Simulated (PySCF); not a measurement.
Gas-phase reaction: 5 (CH3)3SiH ⇌ 3 CH3SiH3 + 2 (CH3)2Si + 2 C4H10 (n-butane)

Energies from PySCF (xtb for GFN2), thermal terms from the rigid-rotor harmonic-oscillator model, ideal gas at 1 bar. † marks an energy on the PBE0/def2-TZVP geometry and frequencies; other levels use their own. MP2 and CCSD(T) freeze the core. 6-31G* has spherical d functions here. All species are closed-shell singlets. B3LYP is the form with VWN-RPA correlation. (CH3)2Si: computed as isolated molecules; such fragments, hydroxides, amides, oligomers or adducts are transient or little studied in the gas. MP2 isn't extrapolated to the basis-set limit. CCSD(T) isn't extrapolated to the basis-set limit.

| level | ΔH°(298 K), kJ |
|---|---|
| B3LYP/6-31G* | ? |
| B3LYP/def2-TZVP† | 654 |
| CCSD(T)/def2-SVP† | 590 |
| GFN2-xTB | 185 |
| M06-2X/def2-TZVP† | ? |
| MP2/def2-SVP† | 648 |
| MP2/def2-TZVPP† | ? |
| PBE/def2-TZVP† | 679 |
| PBE0/def2-SVP† | ? |
| ωB97X-V/def2-TZVP† | 717 |

Fill in the missing entries.


- B3LYP/6-31G*, ΔH°(298 K), kJ: 602
- M06-2X/def2-TZVP†, ΔH°(298 K), kJ: 698
- MP2/def2-TZVPP†, ΔH°(298 K), kJ: 738
- PBE0/def2-SVP†, ΔH°(298 K), kJ: 664
